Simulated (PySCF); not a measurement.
Computed with B3LYP-D3(BJ)/def2-TZVP // TPSS-D3(BJ)/def2-SVP run with PySCF. Gas-phase values, no solvent. B3LYP has the VWN-RPA correlation part, as in Gaussian. 

Reference species: [Ti(Br)4] (neutral, multiplicity 1).

The HOMO is -8.50 eV. The LUMO is -3.98 eV and the HOMO–LUMO gap comes out as 4.52 eV.

Changed species: [Ti(Br)3(H)] (1 of 4 Br replaced by H; the reference has 0 of 4 Br replaced by H).

Question: What does the change do to the HOMO, LUMO and HOMO–LUMO gap?

Answer: the HOMO decreases by 0.06 eV, to -8.56 eV; the LUMO increases by 0.22 eV, to -3.76 eV; the HOMO–LUMO gap goes up by 0.28 eV, to 4.80 eV.
